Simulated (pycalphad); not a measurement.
Source of the numbers: pycalphad with the COST 507 light-alloy database (1999); pressure 1 atm. The data set is of 1999 and partly superseded. Amounts are mole fractions of atoms.

Question: Give the equilibrium state of Zn-66.9Cr (at.%) at 627 °C.

Answer: bcc, fraction 0.665, with >99.99 Cr at.%; liquid, fraction 0.335, with 1.1 Cr at.%.

Question: Give the equilibrium state of Zn-66.9Cr (at.%) at 427 °C.

Answer: bcc, fraction 0.644, with >99.99 Cr at.%; CRZN13, fraction 0.356, with 7.1 Cr at.%.

Database names, with the compositions (at.%) that they take in these runs: CRZN13: Zn 93 Cr 7.
